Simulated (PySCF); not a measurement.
Gas-phase reaction: AlCl₃.NH₃ + 2 AlCl + Cl = 3 AlHCl₂ + N

Energies from PySCF (xtb for GFN2), thermal terms from the rigid-rotor harmonic-oscillator model, ideal gas at 1 bar. † marks an energy on the PBE0/def2-TZVP geometry and frequencies; other levels use their own. MP2 and CCSD(T) freeze the core. Open shells (unrestricted): Cl (multiplicity 2, electronic degeneracy 6), N (multiplicity 4); the rest are closed-shell singlets. GFN2 has no spin-polarisation term. Spin-orbit splitting is ignored; it lowers the true energy and changes the entropy of Cl. Adducts (AlCl₃.NH₃) have no counterpoise correction, and HF, PBE, BLYP, B3LYP and PBE0 lack dispersion. AlHCl₂: computed as isolated molecules; such fragments, hydroxides, amides, oligomers or adducts are transient or little studied in the gas. MP2 isn't extrapolated to the basis-set limit; its ΔH°(298 K) is 121.0 kJ in def2-SVP and 141.0 kJ in def2-TZVPP. CCSD(T) isn't extrapolated to the basis-set limit. The harmonic model lacks anharmonicity and excited electronic states, which grow with temperature; levels with a mode under 35 cm⁻¹ are left out. Soft modes under 120 cm⁻¹ make the harmonic entropy rough for AlCl₃.NH₃.

```csv
level,"ΔE electronic, kJ","ΔH°(298 K), kJ","ΔS°(298 K), J/K","ΔG°(2500 K), kJ"
BLYP/def2-TZVP†,240,195,23,119
CCSD(T)/def2-SVP†,178,133,23,58
GFN2-xTB,144,104,17,52
HF/def2-TZVP†,4,-41,23,-117
M06-2X/def2-TZVP†,231,186,23,110
MP2/def2-TZVPP†,186,141,23,65
PBE0/def2-SVP†,217,171,23,96
PBE0/def2-TZVP,212,167,23,91
r2SCAN/def2-TZVP†,165,120,23,44
ωB97M-V/def2-TZVP†,225,180,23,104
ωB97X-V/def2-TZVP†,192,147,23,71
```
ΔH° is lowest at HF/def2-TZVP† and highest at BLYP/def2-TZVP†. No reference value is set beside these.
